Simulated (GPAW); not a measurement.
GPAW run on Re (P-3m1, 2 atoms in the cell): self-consistent single point.

Computed with PBE, GPAW PAW datasets PBE (gpaw-data 1.0.1) (plane waves; GPAW).

```yaml
crystal:
  lattice:
    - [1.37310, -2.37828, 0.00000]
    - [1.37310, 2.37828, 0.00000]
    - [0.00000, 0.00000, 4.43770]
  atoms:
    - { symbol: Re, position: [0.33333, 0.66667, 0.26127] }
    - { symbol: Re, position: [0.66667, 0.33333, 0.75000] }
```

Reference input (self-consistent single point, DFT PBE, plane waves, GPAW PAW datasets PBE (gpaw-data 1.0.1)): mode = pw; ecut = 600 eV; xc = PBE; kpts = 6 6 4; mesh shift (steps) = 0 0 0; occupations.name = methfessel-paxton; occupations.width = 0.1 eV; occupations.order = 0; nbands = -10; convergence.density = 1e-05 e/electron; symmetry.symmorphic = false; symmetry.tolerance = 0.0005. This run's input differs from it in these lines:

```diff
@@ -16,3 +16,3 @@
             occupations={'name': 'methfessel-paxton', 'width': 0.1, 'order': 0},
-            nbands=-10,
+            nbands=13,
             convergence={'density': 1e-05},
```

Output, abridged:

```
     iter     time        total  log10-change:
                         energy   eigst   dens
iter:   1 --:--:--   -23.270667
iter:   2 --:--:--   -23.259105   -0.81  -1.34
iter:   3 --:--:--   -24.211798   -1.09  -1.33
iter:   4 --:--:--   -22.951197   -0.28  -1.15
iter:   5 --:--:--   -23.120930   -1.09  -1.94
iter:   6 --:--:--   -22.848814   -1.14  -1.67
iter:   7 --:--:--   -22.878102   -2.09  -2.35
iter:   8 --:--:--   -22.852106   -1.64  -2.10
iter:   9 --:--:--   -22.845855   -1.94  -2.17
iter:  10 --:--:--   -22.846570c  -2.69  -2.78
iter:  11 --:--:--   -22.847200c  -2.49  -2.62
iter:  12 --:--:--   -22.847629c  -2.94  -2.57
   [... lines left out ...]
iter: 100 --:--:--   -22.847057c  -5.67  -4.87

Did not converge!

Here are some tips:

1) Make sure the geometry and spin-state is physically sound.
2) Use less aggressive density mixing.
3) Solve the eigenvalue problem more accurately at each scf-step.
4) Use a smoother distribution function for the occupation numbers.
5) Try adding more empty states.
6) Use enough k-points.
7) Don't let your structure optimization algorithm take too large steps.
8) Solve the Poisson equation more accurately.
9) Better initial guess for the wave functions.

See details here:

    https://gpaw.readthedocs.io/documentation/convergence.html
Traceback (most recent call last):
   [... frames left out ...]
gpaw.KohnShamConvergenceError: Did not converge!  See text output for help.
```

The run ended unconverged after 100 iterations. 

The starting cell has typed, rounded lattice constants, without a prior relaxation at this level. Its lattice was rescaled by up to half a per cent. One atom was moved a little off its site on purpose.

Cost on one core of a shared machine: roughly 40 s.
